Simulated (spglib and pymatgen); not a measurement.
```
CELL_PARAMETERS angstrom
      6.60430    -6.93560     0.00000
      6.60430     6.93560     0.00000
      0.00000     0.00000     7.66829
ATOMIC_POSITIONS crystal
  Na 0.94178 0.55822 0.25000
  Na 0.05822 0.44178 0.75000
  Na 0.55822 0.94178 0.75000
  Na 0.44178 0.05822 0.25000
  Na 0.15619 0.15619 0.00000
  Na 0.84381 0.84381 0.00000
  Na 0.34381 0.34381 0.50000
  Na 0.65619 0.65619 0.50000
  Na 0.21088 0.78912 0.93923
  Na 0.78912 0.21088 0.06077
  Na 0.28912 0.71088 0.43923
  Na 0.71088 0.28912 0.56077
  Tl 0.24963 0.47213 0.11967
  Tl 0.75037 0.52787 0.88033
  Tl 0.25037 0.02787 0.61967
  Tl 0.74963 0.97213 0.38033
  Tl 0.47213 0.24963 0.88033
  Tl 0.52787 0.75037 0.11967
  Tl 0.02787 0.25037 0.38033
  Tl 0.97213 0.74963 0.61967
  Tl 0.56734 0.43266 0.20587
  Tl 0.43266 0.56734 0.79413
  Tl 0.93266 0.06734 0.70587
  Tl 0.06734 0.93266 0.29413
```

Q: Give it as an XYZ file.

A: 
```xyz
24
Lattice="6.6043 -6.9356 0.0000 6.6043 6.9356 0.0000 0.0000 0.0000 7.6683" Properties=species:S:1:pos:R:3 pbc="T T T"
Na     9.9064    -2.6602     1.9171
Na     3.3022     2.6602     5.7512
Na     9.9065     2.6602     5.7512
Na     3.3022    -2.6602     1.9171
Na     2.0631     0.0000     0.0000
Na    11.1455     0.0000     0.0000
Na     4.5412     0.0000     3.8341
Na     8.6674     0.0000     3.8341
Na     6.6043     4.0104     7.2023
Na     6.6043    -4.0104     0.4660
Na     6.6043     2.9252     3.3681
Na     6.6043    -2.9252     4.3001
Tl     4.7667     1.5432     0.9177
Tl     8.4419    -1.5432     6.7506
Tl     1.8376    -1.5432     4.7518
Tl    11.3710     1.5432     2.9165
Tl     4.7667    -1.5432     6.7506
Tl     8.4419     1.5432     0.9177
Tl     1.8376     1.5432     2.9165
Tl    11.3710    -1.5432     4.7518
Tl     6.6043    -0.9341     1.5787
Tl     6.6043     0.9341     6.0896
Tl     6.6043    -6.0015     5.4128
Tl     6.6043     6.0015     2.2555
```

Structure: Materials Project mp-1192187, relaxed with DFT. (spglib and pymatgen; tolerance 0.01 Å.)
